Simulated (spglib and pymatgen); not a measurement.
Film: CsGa7, R-3m, hexagonal axes (No. 166), a = b = 6.6406 Å, c = 28.9639 Å, α = β = 90.00°, γ = 120.00°.

Substrate: GaAs, F-43m (No. 216), a = b = c = 5.7502 Å, α = β = γ = 90.00°; face (110).

How well do low-index faces of CsGa7 match GaAs (110)? Give a small common cell within about 3 % in length and 1 % in angle.

One answer among several that fit: lattice matching after Zur and McGill, cells up to 250 Å², about 3 % in length and 1 % in angle, strain as put on the film; geometry alone, chemistry at the interface ignored.

| film face | film meshes | substrate meshes | area (Å²) | side 1 (Å) | side 2 (Å) | angle (°) | strain 1 (%) | strain 2 (%) |
|---|---|---|---|---|---|---|---|---|
| (001) | 5 | 8 | 187.0 | 11.50 | 17.25 | 70.5 | -0.0 | -1.8 |
| (100) | none | – | – | – | – | – | – | – |
| (110) | none | – | – | – | – | – | – | – |
| (012) | none | – | – | – | – | – | – | – |

GaAs: Structure: Materials Project mp-2534, relaxed with DFT.

Structure: Materials Project mp-30574, relaxed with DFT. Analysis: spglib and pymatgen, 0.01 Å.
